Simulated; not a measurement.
DFT, PBE, plane waves, the program's default PAW files: Al(111) slab of 8 layers, 1x1, C adatom, atoms displaced (Al8C), unrelaxed, 9 atoms. Basis and mesh were picked for this test and aren't claimed converged.

```
Quantity                                                  Result
------------------------------  --------------------------------
cell                            2.86, 2.86, 37.97 Å; 90, 90, 60°
distance to the nearest atom                      2.06 to 2.86 Å
task                                                single point
k mesh                                                   10×10×1
hamiltonian.xc                                               pbe
kind of files                                                paw
scf.occupations.method                               fermi_dirac
scf.occupations.width                                     0.1 eV
scf.initial_density.chi_scale                                0.1
output.forces                                               true
binding of workers (--pin)                                   off
k-point pools (--kpoint-pools)                                 1
memory maximum (--max-ram)                                  8GiB
accuracy                                        medium (default)
basis.precision                                   auto (default)
basis.xc_grid                                        2 (default)
scf.eigensolver.kind                              auto (default)
scf.convergence.dr2_threshold                    1e-07 (default)
scf.lower_state_search                           light (default)
k-points after symmetry                                       52
bands at the start                                            23
electrons                                                     28
plane waves at Γ                                            5275
cutoff (eV)                                                  420
FFT grid                                               20×20×256
symmetry operations                                            1
```

Settings of this run: scf.mixing.algorithm = anderson, scf.mixing.preconditioner = auto; 4 threads.

```
iteration  dr2 (eV)     Hψ
---------  --------  -----
1            9.08e3  18885
2            4.33e4  64275
3            2.61e4  71444
4            2.54e4  36643
5            1.03e4  39444
6            2.24e4  21993
7            1.71e4  12162
8            4.46e3  24965
9            3.10e3  11630
10           4.54e4  68987
11           2.37e4  32244
12           2.19e4  15219
13           1.98e4  10824
14           2.04e4  10036
…                 …      …
27           1.11e4  28599
28           2.68e3  27113
29           1.56e4  25905
30           2.45e3  11974
31           1.58e3   8188
32           2.11e4  35273
33           2.07e4  24935
34           9.06e3  18070
…                 …      …
45          6.45e-1   3655
46          2.52e-2   2299
47          6.29e-3   2421
48          5.16e-4   1801
49          3.24e-5   1979
50          5.48e-7   1960
51          1.05e-7   2344
52          3.20e-9  11184
```

It converged after 52 SCF iterations (all cycles of the run, searches included).

### Question
Which change of one setting makes this cycle converge in far fewer steps?

### Answer
Several could match; the one computed here: scf.mixing.algorithm = auto (default) (28 SCF iterations (all cycles of the run, searches included)) or scf.mixing.algorithm = msr1 (28 SCF iterations (all cycles of the run, searches included)), all else kept. The other changes of this size gave: scf.mixing.algorithm = broyden (39). The first change moves the result by: energy under 0.001 meV/atom, forces (largest component) 0.14 meV/Å. Counts are of single runs.

Keys are those of the program.
